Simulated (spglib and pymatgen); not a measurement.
**BaGeS3: one structure**

BaGeS3: monoclinic, a = 15.5562 Å, b = 5.8041 Å, c = 13.4896 Å, α = 90.00°, β = 115.43°, γ = 90.00°.

**Question.** Give the spacings of the planes (-2 2 3) and (321) and the angle between them.

**Answer.** d(-2 2 3) = 2.429 Å, d(321) = 2.318 Å, angle between normals 44.8°; both lie in the zone [-4 11 -10].

**Question.** Compute d for (232) and (013) and their interplanar angle.

**Answer.** d(232) = 1.729 Å, d(013) = 3.327 Å, angle between normals 33.7°; both lie in the zone [7 -6 2].

**Question.** Compute d for (2 -1 -1) and (332) and their interplanar angle.

**Answer.** d(2 -1 -1) = 4.630 Å, d(332) = 1.644 Å, angle between normals 122.0°; both lie in the zone [1 -7 9].

Coordinates from mp-1195469 of the Materials Project (computed, not measured). Worked out with spglib and pymatgen to 0.01 Å.
